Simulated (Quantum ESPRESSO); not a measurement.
**Quick settings and what they miss: Y₂Mg (P1, 6 atoms in the cell)**

Self-consistent single point.

```
CELL_PARAMETERS angstrom
      6.33074    -1.79116     0.00000
      6.33074     1.79116     0.00000
     -2.09048     0.00000     7.79284
ATOMIC_POSITIONS crystal
  Y  0.18586 0.17055 0.13395
  Y  0.80552 0.86118 0.88916
  Y  0.86507 0.86555 0.46567
  Y  0.12078 0.14233 0.52797
  Mg 0.45187 0.47000 0.19864
  Mg 0.57090 0.49039 0.78462
```

Computed with LDA (PZ), GBRV 1.5 ultrasoft (LDA) pseudopotentials (plane waves; Quantum ESPRESSO 7.5).

Base settings: ecutwfc = 40 Ry; ecutrho = 320 Ry; occupations = smearing; smearing = fermi-dirac; degauss = 0.0099958 Ry; potentials = {Y: y_lda_v1.4.uspp.F.UPF, Mg: mg_lda_v1.4.uspp.F.UPF}; K_POINTS = automatic 5 5 2 0 0 0; conv_thr = 1e-11 Ry; mixing_beta = 0.3.

Tight run (finer mesh or higher cutoff; not a proven limit): ecutwfc: 40 Ry → 56 Ry; ecutrho: 320 Ry → 448 Ry; conv_thr: 1e-11 Ry → 7.3e-11 Ry; K_POINTS: automatic 5 5 2 0 0 0 → automatic 7 7 3 0 0 0. It gave Fermi level (on the code's own zero) 8.17 eV; pressure -2.98 GPa; largest force (vector length) 0.677 eV/Å.

Quick runs, as changes from the base:
- A: the base itself
- B: ecutwfc: 40 Ry → 24 Ry; ecutrho: 320 Ry → 192 Ry; smearing: fermi-dirac → gaussian; degauss: 0.0099958 Ry → 0.036749 Ry; K_POINTS: automatic 5 5 2 0 0 0 → automatic 1 1 1 0 0 0
- C: ecutwfc: 40 Ry → 32 Ry; ecutrho: 320 Ry → 256 Ry; pseudopotentials: {Y: y_lda_v1.4.uspp.F.UPF, Mg: mg_lda_v1.4.uspp.F.UPF} → {Y: y_pbesol_v1.4.uspp.F.UPF, Mg: mg_pbesol_v1.4.uspp.F.UPF}; K_POINTS: automatic 5 5 2 0 0 0 → automatic 2 2 2 0 0 0 [PBEsol]
- D: ecutwfc: 40 Ry → 20 Ry; ecutrho: 320 Ry → 160 Ry; smearing: fermi-dirac → gaussian; degauss: 0.0099958 Ry → 0.036749 Ry; K_POINTS: automatic 5 5 2 0 0 0 → automatic 2 2 2 1 1 1

Energies are extrapolated to zero smearing width, which holds to low order in the width alone (under cold and Methfessel-Paxton smearing the free energy itself is taken).

Dashes: energy of C, another energy zero.

† marks runs with another functional, U, potentials or spin treatment: their distance from the tight run is not a convergence error alone.

The count of work is k-points × plane waves × bands × iterations; it is no time. Core times come from one kind of shared machine and are given to one figure; runs under 30 s give none.

The starting cell comes from a database of computed structures (which also holds hypothetical and non-ambient phases and stackings), without a prior relaxation at this level. Its atoms were displaced at random from the sites of space group no. 12. Without a gap this mesh is coarse (it stands for a supercell whose shortest vector is 16 Å).

| run | energy less tight (meV/atom) | pressure less tight (GPa) | largest miss in a force vector (eV/Å) | count of work / tight | core time / tight (rough) |
|---|---|---|---|---|---|
| A | 9.3 | 0.04 | 0.018 | 0.24 | 0.3 |
| B | -125.6 | -13.31 | 1.309 | 0.0038 | 0.03 |
| C† | – | -0.93 | 0.143 | 0.049 | 0.08 |
| D | 1991.4 | -53.48 | 0.218 | 0.012 | 0.03 |

Among the runs at the tight run's level, the energy misses run from 9.3 to 1991.4 meV/atom.

Left out of this page: 2 runs of the series outside the window shown, repeating another row's setting, or not comparable.
